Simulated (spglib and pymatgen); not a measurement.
Simulated powder pattern, Cu Kα, λ = 1.54184 Å (kinematic, ideal powder, no thermal factors, no anomalous dispersion; the 14 strongest lines at most, above 1 %, up to 2θ = 90°):

| 2θ (°) | I/Imax (%) |
|---|---|
| 16.40 | 24 |
| 23.27 | 100 |
| 33.14 | 66 |
| 37.19 | 12 |
| 40.89 | 47 |
| 47.57 | 45 |
| 53.61 | 21 |
| 59.20 | 15 |
| 64.49 | 24 |
| 69.55 | 6.9 |
| 74.46 | 12 |
| 79.24 | 19 |
| 83.96 | 5.9 |
| 88.63 | 15 |

### Question
To which candidate does the pattern belong?
A. Rb2ScAgCl6, Fm-3m (No. 225), a = b = c = 10.4800 Å, α = β = γ = 90.00°
B. Rb2InAgCl6, Fm-3m (No. 225), a = b = c = 10.5657 Å, α = β = γ = 90.00°
C. Rb2EuAgCl6, Fm-3m (No. 225), a = b = c = 10.8125 Å, α = β = γ = 90.00°
D. Rb2LuAgCl6, Fm-3m (No. 225), a = b = c = 10.6655 Å, α = β = γ = 90.00°

### Answer
C, Rb2EuAgCl6, Fm-3m (No. 225), a = b = c = 10.8125 Å, α = β = γ = 90.00°

Other candidates: Rb2ScAgCl6, DFT-relaxed, Materials Project mp-1110795; Rb2LuAgCl6, DFT-relaxed, Materials Project mp-1111632; Rb2InAgCl6, DFT-relaxed, Materials Project mp-1111634.

Coordinates from mp-1111732 of the Materials Project (computed, not measured). (spglib and pymatgen; tolerance 0.01 Å.)
